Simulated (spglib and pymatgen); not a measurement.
```cif
data_Al6F28Na10
_chemical_formula_sum 'Na10 Al6 F28'
_space_group_name_H-M_alt 'P4/mnc'
_space_group_IT_number 128
_space_group_name_Hall '-P 4 2n'
_cell_length_a 6.92063
_cell_length_b 6.92063
_cell_length_c 10.34104
_cell_angle_alpha 90.000
_cell_angle_beta 90.000
_cell_angle_gamma 90.000
loop_
_atom_site_label
_atom_site_type_symbol
_atom_site_symmetry_multiplicity
_atom_site_Wyckoff_symbol
_atom_site_fract_x
_atom_site_fract_y
_atom_site_fract_z
_atom_site_occupancy
Na1 Na 2 b 0.00000 0.00000 0.50000 1
Na2 Na 8 g 0.21839 0.28161 0.25000 1
Al1 Al 2 a 0.00000 0.00000 0.00000 1
Al2 Al 4 c 0.00000 0.50000 0.00000 1
F1 F 16 i 0.31933 0.04261 0.37885 1
F2 F 4 e 0.00000 0.00000 0.17360 1
F3 F 8 h 0.07510 0.24795 0.00000 1
```

Problem. Decompose the zone-centre vibrations into irreducible representations and say which are IR or Raman active.

Solution. Point group 4/mmm, 44 atoms in the primitive cell, 132 modes. Γ = 7A1g + 8A2g + 7B1g + 6B2g + 13Eg + 9A1u + 10A2u + 7B1u + 6B2u + 23Eu. Acoustic: A2u + Eu. IR active: 9A2u + 22Eu. Raman active: 7A1g + 7B1g + 6B2g + 13Eg. Silent: 8A2g + 9A1u + 7B1u + 6B2u. (Labels as in phonopy's character tables, standard setting.)

Problem. State what symmetry allows for the dielectric, piezoelectric and elastic tensors.

Solution. 
```
Quantity                                                                               Result
------------------------  -------------------------------------------------------------------
Point group                                                                             4/mmm
Centre of inversion                                                                       yes
Chiral (Sohncke) group                                                                     no
Spontaneous polarisation                                                            forbidden
Dielectric tensor                                       2 independent; non-zero ε11, ε22, ε33
Piezoelectric tensor                                                                 all zero
Elastic tensor            6 independent; non-zero C11, C12, C13, C22, C23, C33, C44, C55, C66
```

(Cartesian frame: a along x, b in the xy plane; Voigt indices.)

The structure is the DFT-relaxed one (GGA, GGA+U or r2SCAN) of Materials Project entry mp-4752. By spglib and pymatgen, symprec 0.01 Å.
